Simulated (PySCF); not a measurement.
Constitutional and geometric isomers with formula C2H5NO. All species are isolated molecules in the gas phase. One relaxed conformer stands for each flexible species; it need not be the lowest. Strings in code marks are SMILES.

These are B3LYP-D3(BJ)/def2-TZVP in PySCF 2.14.0 values and carry that method's errors. All candidates: neutral, multiplicity 1. B3LYP has the VWN-RPA correlation part, as in Gaussian. Excitations are Tamm–Dancoff values on a coarser integration grid. The basis has no diffuse functions, so Rydberg states are missing or too high.

The HOMO comes out as -7.79 eV and the T1 excitation (TDA) is 5.32 eV. The HOMO–LUMO gap is 8.08 eV.

Say which member has these values.
A. `[H]/N=C\CO` (N–C–C–O torsion -4°, C–C–O–H torsion -74°)
B. `[H]/N=C\OC` (C–O–C–N torsion 0°)
C. `C=NCO` (C–N–C–O torsion -130°, N–C–O–H torsion -47°)
D. `C1NCO1`

B, `[H]/N=C\OC` (C–O–C–N torsion 0°). The others give `C1NCO1`: -6.55 eV, 5.69 eV, 7.20 eV; `[H]/N=C\CO` (N–C–C–O torsion -4°, C–C–O–H torsion -74°): -7.40 eV, 4.56 eV, 7.00 eV; `C=NCO` (C–N–C–O torsion -130°, N–C–O–H torsion -47°): -7.52 eV, 4.18 eV, 6.59 eV
